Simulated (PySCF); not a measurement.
Gas-phase reaction: 2 Al(CH₃)₂F + 2 CF₄ = 2 Al(CH₃)F₂ + C + 3 CH₂F₂

Computed with PySCF and rigid-rotor harmonic-oscillator thermochemistry at 1 bar. † marks an energy on the PBE0/def2-TZVP geometry and frequencies; other levels use their own. 6-31G* has spherical d functions here. Open shells (unrestricted): C (multiplicity 3); the rest are closed-shell singlets. Spin-orbit splitting is ignored; it lowers the true energy and changes the entropy of C. B3LYP is the form with VWN-RPA correlation. Al(CH₃)₂F, Al(CH₃)F₂: computed as isolated molecules; such fragments, hydroxides, amides, oligomers or adducts are transient or little studied in the gas.

| level | ΔH°(298 K), kJ |
|---|---|
| B3LYP/6-31G* | (withheld) |
| BLYP/def2-TZVP† | 421 |
| PBE/def2-TZVP† | 528 |
| PBE0/def2-SVP† | 622 |
| PBE0/def2-TZVP | (withheld) |
| r2SCAN/def2-TZVP† | 513 |
| LDA/def2-TZVP† | (withheld) |
| ωB97M-V/def2-TZVP† | 499 |
| ωB97X-V/def2-TZVP† | (withheld) |

Question: Fill in the missing entries.

Answer: 
- B3LYP/6-31G*, ΔH°(298 K), kJ: 533
- PBE0/def2-TZVP, ΔH°(298 K), kJ: 521
- LDA/def2-TZVP†, ΔH°(298 K), kJ: 692
- ωB97X-V/def2-TZVP†, ΔH°(298 K), kJ: 494
